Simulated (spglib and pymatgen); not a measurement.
Space group Pnma (No. 62); a = 12.7074 Å, b = 7.4328 Å, c = 5.9278 Å, α = β = γ = 90.00°

```json
[
 {"atom": "Mg", "site": "4a", "symmetry": "-1", "x": "0.0000", "y": "0.0000", "z": "0.0000"},
 {"atom": "Mg", "site": "4c", "symmetry": ".m.", "x": "0.2315", "y": "0.2500", "z": "0.5078"},
 {"atom": "Si", "site": "4c", "symmetry": ".m.", "x": "0.4106", "y": "0.2500", "z": "0.0939"},
 {"atom": "S", "site": "4c", "symmetry": ".m.", "x": "0.0923", "y": "0.7500", "z": "0.2392"},
 {"atom": "S", "site": "4c", "symmetry": ".m.", "x": "0.0651", "y": "0.2500", "z": "0.2616"},
 {"atom": "S", "site": "8d", "symmetry": "1", "x": "0.3339", "y": "0.0244", "z": "0.2463"}
]
```

Task: List the strongest reflections for Co Kα radiation (λ = 1.79026 Å).

Result: Simulated powder pattern, Co Kα, λ = 1.79026 Å (kinematic, ideal powder, no thermal factors, no anomalous dispersion; the 30 strongest lines at most, above 1 %, up to 2θ = 90°):

```csv
2θ (°),d (Å),I/Imax (%),hkl
16.20,6.354,6.6,(200)
21.36,4.830,31,(210)
22.27,4.634,14,(011)
23.73,4.354,7.5,(111)
23.84,4.334,6.1,(201)
27.87,3.716,6.3,(020)
30.11,3.446,14,(301)
32.41,3.208,7.4,(220)
33.27,3.127,28,(311)
34.06,3.056,33,(121)
35.16,2.964,16,(002)
37.00,2.821,100,(221)
37.29,2.800,57,(401)
38.86,2.691,8.9,(112)
48.56,2.177,62,(222)
48.79,2.167,24,(402)
49.18,2.151,4.7,(231)
50.97,2.081,5.8,(412)
52.14,2.037,5.9,(610)
52.84,2.012,7.3,(331)
57.60,1.858,28,(040)
58.22,1.840,51,(620)
62.09,1.736,4.5,(701)
64.29,1.682,35,(223)
64.48,1.678,17,(403)
69.86,1.563,5.4,(622)
70.64,1.548,12,(441)
74.32,1.482,8.3,(004)
78.77,1.411,10.0,(442)
79.49,1.400,6.1,(802)
```

Coordinates from mp-1193963 of the Materials Project (computed, not measured). Analysis: spglib and pymatgen, 0.01 Å.
